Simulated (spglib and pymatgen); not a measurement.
The cell below is in an arbitrary setting: basis, origin, orientation and order of atoms are not standard.

```
CELL_PARAMETERS angstrom
      2.51605    -4.35792     8.21094
      0.00000     0.00000     8.21094
     -2.51605    -4.35792     0.00000
ATOMIC_POSITIONS crystal
  Fe 0.79327 0.48127 0.32523
  Fe 0.96558 0.80896 0.49754
  Fe 0.31020 0.96434 0.80830
  Fe 0.48251 0.29203 0.98061
  Fe 0.31020 0.96434 0.32523
  Fe 0.96558 0.80896 0.98061
  Ga 0.13789 0.38665 0.15292
  Ga 0.13789 0.88665 0.15292
  Zr 0.80455 0.28553 0.81959
  Zr 0.80455 0.65445 0.81959
  Zr 0.47122 0.48778 0.48626
  Zr 0.47122 0.11886 0.48626
```

Find the space group, the conventional cell and the occupied Wyckoff positions.

Hexagonal, point group 6/mmm, Pearson symbol hP12; the primitive cell holds 12 atoms. Sites, in one of the equivalent choices of origin:

Space group P6₃/mmc (No. 194); a = b = 5.0321 Å, c = 8.2109 Å, α = β = 90.00°, γ = 120.00°

```tsv
atom	site	symmetry	x	y	z
Zr	4f	3m.	0.3333	0.6667	0.0655
Ga	2a	-3m.	0.0000	0.0000	0.0000
Fe	6h	mm2	0.3446	0.1723	0.2500
```

Coordinates from mp-1102059 of the Materials Project (computed, not measured). By spglib and pymatgen, symprec 0.01 Å.
